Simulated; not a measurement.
We look at the work of separation: the energy to part the stack into its two relaxed parts, divided by the in-plane area. Reaction: cell C → cell A + cell B.

Cell A: a stack of composition Sr8Ti12HO32 on the in-plane vectors of Pt (fcc, Fm-3m) (100), but not a cut of that crystal, 53 atoms, square cell of 7.94 Å (63.1 Å²), symmetry Pm within 0.02 Å, 8.7 Å thick under 16 Å of vacuum, so it may be strained; planes from bottom to top: Ti4O8 | Sr4O4 | Ti4O8 | Sr4O4 | Ti4HO8, its two faces unlike (dipole correction applied); a model cell; partly filled levels (a metallic host or states in the gap) with PBE; spin state with PBE: run without spin, k-point mesh 5×5×1.
```
CELL_PARAMETERS angstrom
      7.94401     0.00000     0.00000
      0.00000     7.94401     0.00000
      0.00000     0.00000    24.45138
ATOMIC_POSITIONS crystal
  Ti 0.99648 0.00814 0.33376
  O  0.25000 0.99313 0.33508
  O  0.99918 0.23866 0.33064
  Sr 0.25000 0.25018 0.40262
  O  0.98060 0.99440 0.40956
  Ti 0.00053 0.99177 0.48889
  O  0.25000 0.00566 0.48317
  O  0.99545 0.25215 0.48960
  Sr 0.25000 0.25190 0.56773
  O  0.03007 0.00672 0.57164
  Ti 0.99144 0.99004 0.64461
  O  0.25000 0.03005 0.66864
  O  0.99733 0.25700 0.65154
  Ti 0.00219 0.50955 0.33276
  O  0.25000 0.49095 0.32758
  O  0.00120 0.73974 0.32921
  Sr 0.25000 0.75141 0.40383
  O  0.00881 0.50005 0.40865
  Ti 0.99959 0.49228 0.48812
  O  0.25000 0.49699 0.49278
  O  0.00397 0.75237 0.49156
  Sr 0.25000 0.73624 0.57055
  O  0.99124 0.49890 0.57039
  Ti 0.99835 0.48666 0.64537
  O  0.25000 0.50129 0.64690
  O  0.00945 0.76469 0.64913
  Ti 0.50352 0.00814 0.33376
  O  0.75000 0.99070 0.32649
  O  0.50082 0.23866 0.33064
  Sr 0.75000 0.25301 0.40323
  O  0.51940 0.99440 0.40956
  Ti 0.49947 0.99177 0.48889
  O  0.75000 0.99703 0.49887
  O  0.50455 0.25215 0.48960
  Sr 0.75000 0.24879 0.56956
  O  0.46993 0.00672 0.57164
  Ti 0.50856 0.99004 0.64461
  O  0.75000 0.00213 0.64198
  O  0.50267 0.25700 0.65154
  Ti 0.49781 0.50955 0.33276
  O  0.75000 0.49312 0.33187
  O  0.49880 0.73974 0.32921
  Sr 0.75000 0.74781 0.40243
  O  0.49119 0.50005 0.40865
  Ti 0.50041 0.49228 0.48812
  O  0.75000 0.50550 0.48658
  O  0.49603 0.75237 0.49156
  Sr 0.75000 0.73647 0.57009
  O  0.50876 0.49890 0.57039
  Ti 0.50165 0.48666 0.64537
  O  0.75000 0.51245 0.65102
  O  0.49055 0.76469 0.64913
  H  0.25000 0.14663 0.68140
```

Cell B: a slab of Pt (fcc, Fm-3m) cut along (100), 48 atoms, square cell of 7.94 Å (63.1 Å²), symmetry P4/nmm within 0.02 Å, 9.8 Å thick under 16 Å of vacuum, in-plane vectors held at the crystal's; planes from bottom to top: Pt8 × 6; all atoms within 0.5 Å of the crystal's sites, so no reconstruction; spin state with PBE: run without spin, k-point mesh 5×5×1.
```xyz
48
Lattice="7.9440 0.0000 0.0000 0.0000 7.9440 0.0000 0.0000 0.0000 25.9993" Properties=species:S:1:pos:R:3 pbc="T T T"
Pt     1.9860     0.0000     8.0932
Pt     0.0000     1.9860     8.0932
Pt     0.0000     0.0000    10.0296
Pt     1.9860     1.9860    10.0296
Pt     1.9860     0.0000    12.0061
Pt     0.0000     1.9860    12.0061
Pt     0.0000     0.0000    13.9932
Pt     1.9860     1.9860    13.9932
Pt     1.9860     0.0000    15.9697
Pt     0.0000     1.9860    15.9697
Pt     0.0000     0.0000    17.9061
Pt     1.9860     1.9860    17.9061
Pt     1.9860     3.9720     8.0932
Pt     0.0000     5.9580     8.0932
Pt     0.0000     3.9720    10.0296
Pt     1.9860     5.9580    10.0296
Pt     1.9860     3.9720    12.0061
Pt     0.0000     5.9580    12.0061
Pt     0.0000     3.9720    13.9932
Pt     1.9860     5.9580    13.9932
Pt     1.9860     3.9720    15.9697
Pt     0.0000     5.9580    15.9697
Pt     0.0000     3.9720    17.9061
Pt     1.9860     5.9580    17.9061
Pt     5.9580     0.0000     8.0932
Pt     3.9720     1.9860     8.0932
Pt     3.9720     0.0000    10.0296
Pt     5.9580     1.9860    10.0296
Pt     5.9580     0.0000    12.0061
Pt     3.9720     1.9860    12.0061
Pt     3.9720     0.0000    13.9932
Pt     5.9580     1.9860    13.9932
Pt     5.9580     0.0000    15.9697
Pt     3.9720     1.9860    15.9697
Pt     3.9720     0.0000    17.9061
Pt     5.9580     1.9860    17.9061
Pt     5.9580     3.9720     8.0932
Pt     3.9720     5.9580     8.0932
Pt     3.9720     3.9720    10.0296
Pt     5.9580     5.9580    10.0296
Pt     5.9580     3.9720    12.0061
Pt     3.9720     5.9580    12.0061
Pt     3.9720     3.9720    13.9932
Pt     5.9580     5.9580    13.9932
Pt     5.9580     3.9720    15.9697
Pt     3.9720     5.9580    15.9697
Pt     3.9720     3.9720    17.9061
Pt     5.9580     5.9580    17.9061
```

Cell C: a stack of composition Sr8Ti12Pt48HO32 built on Pt (fcc, Fm-3m) (100), with 48 atoms on that crystal's sites, 101 atoms, square cell of 7.94 Å (63.1 Å²), symmetry Pm within 0.02 Å, 20.0 Å thick under 16 Å of vacuum, in-plane vectors held at the crystal's, which may strain the added film; planes from bottom to top: Ti4O8 | Sr4O4 | Ti4O8 | Sr4O4 | Ti4O8 | H | Pt8 × 6, its two faces unlike (dipole correction applied); partly filled levels (a metallic host or states in the gap) with PBE; spin state with PBE: run without spin, k-point mesh 5×5×1.
```
CELL_PARAMETERS angstrom
      7.94401     0.00000     0.00000
      0.00000     7.94401     0.00000
      0.00000     0.00000    36.09543
ATOMIC_POSITIONS crystal
  Ti 0.99739 0.01750 0.22696
  O  0.25000 0.99948 0.22659
  O  0.99916 0.24638 0.22294
  Sr 0.25000 0.25430 0.27348
  O  0.98699 0.01303 0.27788
  Ti 0.00054 0.99431 0.33344
  O  0.25000 0.01001 0.32880
  O  0.00043 0.26119 0.33454
  Sr 0.25000 0.24960 0.38348
  O  0.01970 0.99924 0.38645
  Ti 0.98263 0.99854 0.44084
  O  0.25000 0.04869 0.43956
  O  0.98791 0.25969 0.43778
  Pt 0.25000 0.97991 0.50697
  Pt 0.99679 0.22653 0.50003
  Pt 0.99929 0.99414 0.55861
  Pt 0.25000 0.24861 0.55742
  Pt 0.25000 0.99624 0.61270
  Pt 0.99986 0.24752 0.61263
  Pt 0.99986 0.99553 0.66751
  Pt 0.25000 0.24623 0.66755
  Pt 0.25000 0.99521 0.72236
  Pt 0.00001 0.24462 0.72236
  Pt 0.99984 0.99503 0.77603
  Pt 0.25000 0.24512 0.77601
  Ti 0.00151 0.51484 0.22722
  O  0.25000 0.49807 0.22383
  O  0.00086 0.74508 0.22557
  Sr 0.25000 0.75797 0.27425
  O  0.00651 0.49677 0.27817
  Ti 0.00041 0.49619 0.33314
  O  0.25000 0.51069 0.33432
  O  0.99905 0.75966 0.33080
  Sr 0.25000 0.74771 0.38660
  O  0.99469 0.51646 0.38719
  Ti 0.99950 0.49723 0.44130
  O  0.25000 0.49838 0.43858
  O  0.01445 0.76406 0.44030
  Pt 0.25000 0.48141 0.49923
  Pt 0.99947 0.74019 0.50025
  Pt 0.99998 0.49352 0.55591
  Pt 0.25000 0.73604 0.55863
  Pt 0.25000 0.49448 0.61247
  Pt 0.99941 0.74417 0.61278
  Pt 0.99988 0.49556 0.66796
  Pt 0.25000 0.74494 0.66751
  Pt 0.25000 0.49535 0.72248
  Pt 0.99997 0.74588 0.72237
  Pt 0.00009 0.49511 0.77596
  Pt 0.25000 0.74509 0.77606
  Ti 0.50261 0.01750 0.22696
  O  0.75000 0.99703 0.22261
  O  0.50084 0.24638 0.22294
  Sr 0.75000 0.25787 0.27410
  O  0.51301 0.01303 0.27788
  Ti 0.49946 0.99431 0.33344
  O  0.75000 0.00912 0.33583
  O  0.49957 0.26119 0.33454
  Sr 0.75000 0.25548 0.38516
  O  0.48030 0.99924 0.38645
  Ti 0.51737 0.99854 0.44084
  O  0.75000 0.99991 0.42902
  O  0.51209 0.25969 0.43778
  Pt 0.75000 0.98675 0.50471
  Pt 0.50321 0.22653 0.50003
  Pt 0.50071 0.99414 0.55861
  Pt 0.75000 0.24895 0.55740
  Pt 0.75000 0.99599 0.61236
  Pt 0.50014 0.24752 0.61263
  Pt 0.50014 0.99553 0.66751
  Pt 0.75000 0.24612 0.66750
  Pt 0.75000 0.99535 0.72224
  Pt 0.49999 0.24462 0.72236
  Pt 0.50016 0.99503 0.77603
  Pt 0.75000 0.24516 0.77604
  Ti 0.49849 0.51484 0.22722
  O  0.75000 0.49963 0.22602
  O  0.49914 0.74508 0.22557
  Sr 0.75000 0.75791 0.27364
  O  0.49349 0.49677 0.27817
  Ti 0.49959 0.49619 0.33314
  O  0.75000 0.50856 0.33144
  O  0.50095 0.75966 0.33080
  Sr 0.75000 0.74592 0.38478
  O  0.50531 0.51646 0.38719
  Ti 0.50050 0.49723 0.44130
  O  0.75000 0.51993 0.43997
  O  0.48555 0.76406 0.44030
  Pt 0.75000 0.48775 0.49940
  Pt 0.50053 0.74019 0.50025
  Pt 0.50002 0.49352 0.55591
  Pt 0.75000 0.73812 0.55773
  Pt 0.75000 0.49494 0.61237
  Pt 0.50059 0.74417 0.61278
  Pt 0.50012 0.49556 0.66796
  Pt 0.75000 0.74481 0.66750
  Pt 0.75000 0.49521 0.72255
  Pt 0.50003 0.74588 0.72237
  Pt 0.49991 0.49511 0.77596
  Pt 0.75000 0.74525 0.77604
  H  0.25000 0.15244 0.45475
```

All numbers come from an electronic-structure code, plane waves with PAW, the program's default PAW set, cutoff 420 eV, 500 eV for r2SCAN. The structures are at rest with PBE, within the held lattices; other levels are single points on them. Neutral cells; Fermi-Dirac smearing of at most 0.10 eV in the solids, energies taken to zero width. The lattices are those relaxed with PBE or held as stated, so at other levels the solids can be strained, which adds to the spread. Larger cells are relaxed from a start prepared with the learned potential CHGNet, on a coarser mesh till forces fall under 0.03 eV/Å, which some starts already meet. A dispersion term (D3(BJ), or D4 for r2SCAN) was computed beside these levels and is taken off wherever the name lacks it. The PAW files were made for PBE and serve at the other functionals too. Space groups of crystals are read within 0.01 Å. Nuclei at rest; no vibrational terms. No structure search was made; lower ones may exist. The runs are scalar-relativistic, without spin-orbit coupling. No correction for cell size. Cell A has symmetry Pm within 0.02 Å and got no random move, so less symmetric positions, which may lie lower, weren't tried. Cell C has symmetry Pm within 0.02 Å and got no random move, so less symmetric positions, which may lie lower, weren't tried.

Task: What is the computed value (r2SCAN)?

Result: 1.31 J/m², for cell C → cell A + cell B.

Task: What do the other levels give, and how wide is the spread?

Result: 
```csv
Functional,value (J/m²),less r2SCAN
PBE,0.92,-0.39
```

The levels shown span 0.39 J/m², from PBE (0.92) to r2SCAN (1.31).
